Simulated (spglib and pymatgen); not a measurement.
Cu$_{12}$As$_{4}$S$_{13}$ in I-43m

Space group I-43m (No. 217); a = b = c = 10.1418 Å, α = β = γ = 90.00°

| atom | site | symmetry | x | y | z |
|---|---|---|---|---|---|
| Cu | 12d | -4.. | 0.0000 | 0.2500 | 0.5000 |
| Cu | 12e | 2.mm | 0.0000 | 0.0000 | 0.2219 |
| As | 8c | .3m | 0.2636 | 0.2636 | 0.2636 |
| S | 24g | ..m | 0.1200 | 0.1200 | 0.3602 |
| S | 2a | -43m | 0.0000 | 0.0000 | 0.0000 |

Task: Decompose the zone-centre vibrations into irreducible representations and say which are IR or Raman active.

Result: Point group -43m, 29 atoms in the primitive cell, 87 modes. Γ = 4A1 + 2A2 + 6E + 9T1 + 14T2. Acoustic: T2. IR active: 13T2. Raman active: 4A1 + 6E + 13T2. Silent: 2A2 + 9T1. (Labels as in phonopy's character tables, standard setting.)

Coordinates from mp-504753 of the Materials Project (computed, not measured). Analysis: spglib and pymatgen, 0.01 Å.
